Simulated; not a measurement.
Records of electronic-structure calculations.

### Convergence of a linear-scaling basis for Pnnm (COD entry) AlH3, size series (288 atoms)

The cell holds 288 atoms: 72 Al and 216 H. Its edges and angles: a = 16.142 Å, b = 14.711 Å, c = 11.550 Å, α = 90.0°, β = 90.0°, γ = 90.0°. It derives from AlH3 (Pnnm, COD entry), repeated 3×2×2. Pnnm (COD entry) AlH3 (cell 5.381, 7.356, 5.775, 90, 90, 90), 3 x 2 x 2 conventional cells; ideal positions.

* method: Kohn-Sham DFT, PBE, PAW (set soft_2), plane waves (and 4 further levels or steps)
* program: unnamed code
* settings of one run: cutoff 420 eV, 1×1×1 k-mesh, Gaussian occupations, smearing width 0.05 eV, threads 4, repeats 1×1×1, PAW set soft 2
* cost: 11 runs, 17 min in all on 4 threads of Arm Neoverse V1, shared host (the runs of this entry)
* notes: One k-point samples the zone, so gaps and level spacings can miss the band edges. The program’s warnings: structure snapped to symmetry.
* free energy per atom: -146.2389 eV/atom
* density: 1.308 g/cm³
* pressure: 0.2402 GPa
* r.m.s. force component: 0.3648 eV/Å
* spacing of highest filled and lowest empty level: 3.339 eV
* wall time of the 9 DFT runs: 17 min

Against plane waves at 420 eV, the forces differ by 0.63 meV/Å (0.17 %) with support functions medium, and by 0.52 meV/Å in the closest run (support functions high). At 288 atoms the fastest of the runs at a preset level, support functions low, takes roughly 1.2 times the time of plane waves (whose run also made extra analyses, so the like-for-like ratio is larger), in 9 SCF cycles against 7.

[Hosts, paths, dates, database ids (printed as entryN), source tags and the programs' standing remarks are cut or masked in the printed files.]
